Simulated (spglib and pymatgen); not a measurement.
# LaSb$_{2}$Pd in P4/nmm

Space group P4/nmm, origin choice 1 (No. 129); a = 4.5337 Å, b = 4.5337 Å, c = 10.1390 Å, α = 90.00°, β = 90.00°, γ = 90.00°

| atom | site | symmetry | x | y | z |
|---|---|---|---|---|---|
| La | 2c | 4mm | 0.5000 | 0.0000 | 0.2504 |
| Sb | 2a | -4m2 | 0.0000 | 0.0000 | 0.0000 |
| Sb | 2c | 4mm | 0.0000 | 0.5000 | 0.3577 |
| Pd | 2b | -4m2 | 0.5000 | 0.5000 | 0.5000 |

All La atoms are moved by 0.15 Å along [110], the rest is kept.

### Question
Give the symmetry of the changed crystal and its independent sites.

### Answer
Orthorhombic, point group mm2 (order 4, from 16), Pearson symbol oS16. Sites in one of the equivalent settings:

Space group Aem2 (No. 39); a = 10.1390 Å, b = c = 6.4116 Å, α = β = γ = 90.00°

| atom | site | symmetry | x | y | z |
|---|---|---|---|---|---|
| La | 4c | .m. | 0.2504 | 0.2500 | 0.2734 |
| Sb | 4a | ..2 | 0.0000 | 0.0000 | 0.0000 |
| Sb | 4c | .m. | 0.6423 | 0.2500 | 0.2500 |
| Pd | 4b | ..2 | 0.5000 | 0.5000 | 0.5000 |

Structure: Materials Project mp-1078519, relaxed with DFT. By spglib and pymatgen, symprec 0.01 Å.
